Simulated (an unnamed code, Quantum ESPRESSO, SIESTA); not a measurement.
# Code comparison for Mo₂N (P1, 3 atoms in the cell)

Self-consistent single point.

```xyz
3
Lattice="1.4408 0.8318 5.0021 -1.4408 0.8318 5.0021 0.0000 -1.6637 5.0021" Properties=species:S:1:pos:R:3 pbc="T T T"
Mo    -0.0425    -0.0590     3.6362
Mo     0.0653     0.0211    11.3863
N     -0.0227     0.0379    -0.0162
```

Shared settings, as the unnamed code writes them: kpoints.mp_grid.grid = 7 7 7; scf.occupations.method = fermi_dirac; scf.occupations.width = 0.05 eV. Potentials and cutoffs stand in the table.

| code | model | pressure (GPa) | largest force (eV/Å) | cutoff |
|---|---|---|---|---|
| SIESTA | GGA PBEsol+U, numerical atomic orbitals DZP, PseudoDojo PBEsol standard norm-conserving potentials (rewritten from UPF to PSML) | -1.88 | 0.626 | grid 400 Ry |
| unnamed code | PBEsol+U, PAW files made with PBE | 5.91 | 1.144 | 420 eV |
| Quantum ESPRESSO | PBEsol+U, GBRV 1.5 ultrasoft (PBESOL) pseudopotentials | -0.89 | 0.922 | 40 Ry |

Size of the force on each atom (eV/Å): Sizes of forces hide their directions.

| code | Mo1 | Mo2 | N3 |
|---|---|---|---|
| SIESTA | 0.613 | 0.626 | 0.483 |
| unnamed code | 0.758 | 1.144 | 0.526 |
| Quantum ESPRESSO | 0.678 | 0.922 | 0.797 |

Hubbard term: [{species: Mo, l: d, u_eff: 7.0}] eV.

On the unnamed code's run: spin polarisation is off; with an odd number of electrons in the cell that forces a metal, and a magnetic state may lie lower. The U value is a test value, and with U on an open shell several self-consistent states can exist.

The spread over the programs that give each value: pressure within 7.79 GPa; largest force within 0.518 eV/Å.

SIESTA uses small atom-centred bases, whose incompleteness enters pressures, forces and empty levels differently from a plane-wave cutoff. The unnamed code's pressure is given at a fixed set of plane waves, as the other plane-wave codes print theirs; with its correction for the finite basis it is 6.07 GPa. The same U acts on different projectors in each program, which moves gaps, moments and pressures.

The starting cell comes from a database of computed structures (which also holds hypothetical and non-ambient phases and stackings), without a prior relaxation at this level. Its atoms were displaced at random from the sites of space group no. 166.

Keys are those of the unnamed code.
